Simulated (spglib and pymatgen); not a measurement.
**Dy(ZnP)$_{3}$ in P6₃/mmc**

```cif
data_Dy2P6Zn6
_chemical_formula_sum 'Dy2 Zn6 P6'
_space_group_name_H-M_alt 'P63/mmc'
_space_group_IT_number 194
_space_group_name_Hall '-P 6c 2c'
_cell_length_a 3.96784
_cell_length_b 3.96784
_cell_length_c 19.77425
_cell_angle_alpha 90.000
_cell_angle_beta 90.000
_cell_angle_gamma 120.000
loop_
_atom_site_label
_atom_site_type_symbol
_atom_site_symmetry_multiplicity
_atom_site_Wyckoff_symbol
_atom_site_fract_x
_atom_site_fract_y
_atom_site_fract_z
_atom_site_occupancy
Dy1 Dy 2 a 0.00000 0.00000 0.00000 1
Zn1 Zn 2 d 0.66667 0.33333 0.25000 1
Zn2 Zn 4 f 0.33333 0.66667 0.12876 1
P1 P 4 f 0.66667 0.33333 0.08427 1
P2 P 2 c 0.33333 0.66667 0.25000 1
```

Q: Decompose the zone-centre vibrations into irreducible representations and say which are IR or Raman active.

A: Point group 6/mmm, 14 atoms in the primitive cell, 42 modes. Γ = 2A1g + 4B1g + 2E1g + 4E2g + 5A2u + 3B2u + 5E1u + 3E2u. Acoustic: A2u + E1u. IR active: 4A2u + 4E1u. Raman active: 2A1g + 2E1g + 4E2g. Silent: 4B1g + 3B2u + 3E2u. (Labels as in phonopy's character tables, standard setting.)

The structure is the DFT-relaxed one (GGA, GGA+U or r2SCAN) of Materials Project entry mp-1213039. Worked out with spglib and pymatgen to 0.01 Å.
